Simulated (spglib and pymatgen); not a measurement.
## NbClF₈: one structure

An unreduced description of a crystal follows.

```
CELL_PARAMETERS angstrom
     -8.63866     1.37728    -8.19576
      0.93906     3.52114    -4.59759
     -5.03059    -6.21702   -13.27502
ATOMIC_POSITIONS crystal
  Cl 0.86721 0.02713 0.29641
  Cl 0.94585 0.44849 0.79641
  Cl 0.36721 0.52713 0.29641
  Cl 0.44585 0.94849 0.79641
  F  0.44144 0.94098 0.69649
  F  0.84549 0.53389 0.44996
  F  0.22229 0.91527 0.66807
  F  0.72086 0.66387 0.66539
  F  0.84745 0.56035 0.16807
  F  0.95882 0.16387 0.92743
  F  0.66047 0.94173 0.94996
  F  0.87162 0.03464 0.39633
  F  0.74160 0.44098 0.89633
  F  0.22086 0.44513 0.66539
  F  0.34745 0.29011 0.16807
  F  0.96561 0.68551 0.92475
  F  0.09077 0.06035 0.42475
  F  0.59220 0.31175 0.42743
  F  0.09220 0.53049 0.42743
  F  0.46561 0.41527 0.92475
  F  0.35424 0.81175 0.16539
  F  0.65259 0.03389 0.14286
  F  0.07146 0.81096 0.19649
  F  0.15259 0.25671 0.14286
  F  0.57146 0.53464 0.19649
  F  0.46757 0.44173 0.64286
  F  0.24160 0.16466 0.89633
  F  0.85424 0.03049 0.16539
  F  0.45882 0.94513 0.92743
  F  0.59077 0.79011 0.42475
  F  0.94144 0.66466 0.69649
  F  0.37162 0.31096 0.39633
  F  0.16047 0.71891 0.94996
  F  0.96757 0.21891 0.64286
  F  0.72229 0.18551 0.66807
  F  0.34549 0.75671 0.44996
  Nb 0.90653 0.34439 0.54641
  Nb 0.90653 0.84439 0.04641
  Nb 0.40653 0.63123 0.54641
  Nb 0.40653 0.13123 0.04641
```

**Question.** Determine the space group and list the independent atoms.

**Answer.** Orthorhombic, point group mmm, Pearson symbol oP40; the primitive cell holds 40 atoms. Sites, in one of the equivalent choices of origin:

Space group Pcca (No. 54); a = 9.8230 Å, b = 5.8667 Å, c = 10.4535 Å, α = β = γ = 90.00°

```
atom  site  symmetry       x       y       z
----  ----  --------  ------  ------  ------
Nb      4c       .2.  0.0000  0.6066  0.2500
Cl      4d       ..2  0.2500  0.0000  0.0393
F       8f         1  0.1501  0.1118  0.4350
F       8f         1  0.1217  0.3851  0.1874
F       8f         1  0.3810  0.1406  0.1833
F       8f         1  0.5965  0.3614  0.0925
```

Structure: Materials Project mp-649253, relaxed with DFT. (spglib and pymatgen; tolerance 0.01 Å.)
